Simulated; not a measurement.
Job for the program: R-SVWN5/def2-TZVPP on C2H6GeO (SMILES C=[CH][GeH2][OH]), a point of a torsion scan.

Input for the program:
```yaml
crystal:
  periodic: [false, false, false]
  atoms:
    - {symbol: C, position_ang: [1.73495752, -0.37706736, 0.02709975]}
    - {symbol: C, position_ang: [0.74655707, 0.37402720, -0.42892848]}
    - {symbol: Ge, position_ang: [-1.03862434, 0.47871073, 0.37477799]}
    - {symbol: O, position_ang: [-2.22030124, 0.81938917, -0.86213672]}
    - {symbol: H, position_ang: [1.61387276, -1.00147216, 0.89750111]}
    - {symbol: H, position_ang: [2.70605429, -0.40387363, -0.44492088]}
    - {symbol: H, position_ang: [0.91821165, 0.98355040, -1.31012285]}
    - {symbol: H, position_ang: [-1.13623332, 1.57081096, 1.42046437]}
    - {symbol: H, position_ang: [-1.54313055, -0.81356878, 0.93641694]}
    - {symbol: H, position_ang: [-2.09446658, 1.60083762, -1.39578518]}
basis:
  gaussian:
    orbitals: def2-TZVPP
hamiltonian:
  xc: {name: SVWN5}
scf: {lower_state_search: off}
```

The head of its log:

```
WARN dft: RAYON_NUM_THREADS=1 ignored (pool sized by the plan → 1); use --threads N
Functional definition: SVWN5
these checks for a lower state are left out or cut short: stability, starts, cluster_reference, orbital_swaps, neighbouring_geometries, increment
integrals: 0.14 GiB planned
1223 factors; their error is unknown
mean field: 0.98 GiB planned
mean field evaluation 1: about -60602.1065 eV, gradient 9.1e1 eV
mean field evaluation 2: about -60550.1984 eV, gradient 1.8e2 eV
```

Predict the final total energy.

-2227.6579 hartree.
